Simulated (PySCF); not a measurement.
Gas-phase reaction: 4 (CH3)3SiH → 4 (CH3)2SiH2 + C4H8 (cyclic)

Energies from PySCF, thermal terms from the rigid-rotor harmonic-oscillator model, ideal gas at 1 bar. † marks an energy on the PBE0/def2-TZVP geometry and frequencies; other levels use their own. MP2 freezes the core. 6-31G* has spherical d functions here. All species are closed-shell singlets. B3LYP is the form with VWN-RPA correlation. MP2 isn't extrapolated to the basis-set limit; its ΔH°(298 K) is 238.7 kJ in def2-SVP and 278.9 kJ in def2-TZVPP. The harmonic model lacks anharmonicity and excited electronic states, which grow with temperature; levels with a mode under 35 cm⁻¹ are left out. Internal rotation in (CH3)3SiH, (CH3)2SiH2 is treated as a harmonic vibration of one conformer, which makes the entropy rough.

```tsv
level	ΔE electronic, kJ	ΔH°(298 K), kJ	ΔS°(298 K), J/K	ΔG°(2000 K), kJ
B3LYP/6-31G*	248	231	126	28
B3LYP/def2-TZVP†	270	255	126	53
HF/6-31G*	239	225	130	17
HF/def2-TZVP†	252	237	126	35
M06-2X/def2-TZVP†	293	278	126	76
MP2/def2-SVP†	254	239	126	37
PBE0/def2-TZVP	278	263	126	61
LDA/def2-TZVP†	293	278	126	76
ωB97M-V/def2-TZVP†	292	277	126	75
ωB97X-V/def2-TZVP†	280	265	126	64
```
ΔH° is lowest at HF/6-31G* and highest at LDA/def2-TZVP†. No reference value is set beside these.
